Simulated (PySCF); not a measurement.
Gas-phase reaction: 3 F + 2 SiHCl + 2 SiH2Cl ⇌ 3 SiH2F + SiCl4

Computed with PySCF and rigid-rotor harmonic-oscillator thermochemistry at 1 bar. † marks an energy on the PBE0/def2-TZVP geometry and frequencies; other levels use their own. CCSD(T) freezes the core. 6-31G* has spherical d functions here. Open shells (unrestricted): F (multiplicity 2, electronic degeneracy 6), SiH2Cl (multiplicity 2), SiH2F (multiplicity 2); the rest are closed-shell singlets. Spin-orbit splitting is ignored; it lowers the true energy and changes the entropy of F. B3LYP is the form with VWN-RPA correlation. SiHCl, SiH2Cl, SiH2F: computed as isolated molecules; such fragments, hydroxides, amides, oligomers or adducts are transient or little studied in the gas. CCSD(T) isn't extrapolated to the basis-set limit; its ΔH°(298 K) is -1450.2 kJ in def2-SVP and -1565.3 kJ in def2-TZVPP. The harmonic model lacks anharmonicity and excited electronic states, which grow with temperature; levels with a mode under 35 cm⁻¹ are left out.

| level | ΔE electronic, kJ | ΔH°(298 K), kJ | ΔS°(298 K), J/K | ΔG°(1800 K), kJ |
|---|---|---|---|---|
| B3LYP/6-31G* | -1526 | -1506 | -428 | -730 |
| BLYP/def2-TZVP† | -1573 | -1553 | -427 | -780 |
| CCSD(T)/def2-SVP† | -1470 | -1450 | -427 | -677 |
| CCSD(T)/def2-TZVPP† | -1585 | -1565 | -427 | -792 |
| HF/6-31G* | -1188 | -1167 | -432 | -381 |
| HF/def2-TZVP† | -1270 | -1250 | -427 | -477 |
| PBE/def2-SVP | -1606 | -1587 | -425 | -819 |
| PBE0/def2-SVP† | -1543 | -1523 | -427 | -750 |
| PBE0/def2-TZVP | -1594 | -1574 | -427 | -802 |
| LDA/def2-TZVP† | -1876 | -1856 | -427 | -1083 |
ΔH° is lowest at LDA/def2-TZVP† and highest at HF/6-31G*. No reference value is set beside these.
